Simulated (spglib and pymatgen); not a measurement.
## Nd2B5: one structure

This cell was written in a non-standard basis with a shifted origin.

```
CELL_PARAMETERS angstrom
     -0.66788     5.74965   -13.31529
      5.41101    -2.07362     6.10018
      0.25309    -2.03734    -8.15943
ATOMIC_POSITIONS crystal
  B  0.10396 0.84799 0.83147
  B  0.12652 0.11397 0.63453
  B  0.78624 0.69253 0.89849
  B  0.51720 0.87326 0.79518
  B  0.30880 0.96821 0.71125
  B  0.28624 0.77127 0.97723
  B  0.91672 0.03498 0.97726
  B  0.80880 0.95851 0.70155
  B  0.36359 0.40364 0.45078
  B  0.99604 0.77152 0.55576
  B  0.54917 0.40286 0.08224
  B  0.39556 0.93324 0.73784
  B  0.04917 0.58752 0.26690
  B  0.49604 0.11400 0.89824
  B  0.01720 0.87458 0.79650
  B  0.89556 0.93192 0.73652
  B  0.86359 0.21898 0.26612
  B  0.62652 0.03523 0.55579
  B  0.60396 0.83829 0.82177
  B  0.41672 0.69250 0.63478
  Nd 0.73355 0.73683 0.30901
  Nd 0.35724 0.99310 0.31698
  Nd 0.23355 0.36075 0.93293
  Nd 0.67921 0.44575 0.60009
  Nd 0.85724 0.35278 0.67666
  Nd 0.17921 0.06967 0.22401
  Nd 0.05552 0.45372 0.85636
  Nd 0.55552 0.81340 0.21604
```

Task: Determine the space group and list the independent atoms.

Result: Monoclinic, point group 2/m, Pearson symbol mS56; the primitive cell holds 28 atoms. Sites, in one of the equivalent choices of origin:

Space group C2/c (No. 15); a = 15.1638 Å, b = 7.2954 Å, c = 7.3277 Å, α = γ = 90.00°, β = 109.13°

| atom | site | symmetry | x | y | z |
|---|---|---|---|---|---|
| Nd | 8f | 1 | 0.1188 | 0.4298 | 0.0991 |
| Nd | 8f | 1 | 0.1184 | 0.0620 | 0.7228 |
| B | 8f | 1 | 0.2502 | 0.0788 | 0.5397 |
| B | 8f | 1 | 0.1599 | 0.2493 | 0.4392 |
| B | 8f | 1 | 0.2509 | 0.1577 | 0.0928 |
| B | 8f | 1 | 0.0423 | 0.2452 | 0.3524 |
| B | 8f | 1 | 0.2512 | 0.2106 | 0.3299 |

Structure: Materials Project mp-567415, relaxed with DFT. Analysis: spglib and pymatgen, 0.01 Å.
